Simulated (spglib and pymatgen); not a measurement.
Space group P-62m (No. 189); a = b = 7.5893 Å, c = 4.0824 Å, α = β = 90.00°, γ = 120.00°

```json
[
 {"atom": "Tb", "site": "3f", "symmetry": "m2m", "x": "0.0000", "y": "0.5865", "z": "0.0000"},
 {"atom": "Mg", "site": "3g", "symmetry": "m2m", "x": "0.7568", "y": "0.7568", "z": "0.5000"},
 {"atom": "Au", "site": "2d", "symmetry": "-6..", "x": "0.3333", "y": "0.6667", "z": "0.5000"},
 {"atom": "Au", "site": "1a", "symmetry": "-62m", "x": "0.0000", "y": "0.0000", "z": "0.0000"}
]
```

In the conventional cell, repeated periodically, the Au atom at (0.3333, 0.6667, 0.5000) of the first cell is replaced by Sc; no atom relaxes.

Give the symmetry of the changed crystal and its independent sites.

Hexagonal, point group -6 (order 6, from 12), Pearson symbol hP9. (No energy is implied.) Sites in one of the equivalent settings:

Space group P-6 (No. 174); a = b = 7.5893 Å, c = 4.0824 Å, α = β = 90.00°, γ = 120.00°

```
atom  site  symmetry       x       y       z
----  ----  --------  ------  ------  ------
Tb      3j       m..  0.0000  0.5865  0.0000
Mg      3k       m..  0.7568  0.7568  0.5000
Sc      1d      -6..  0.3333  0.6667  0.5000
Au      1f      -6..  0.6667  0.3333  0.5000
Au      1a      -6..  0.0000  0.0000  0.0000
```

Coordinates from mp-1205820 of the Materials Project (computed, not measured). Analysis: spglib and pymatgen, 0.01 Å.
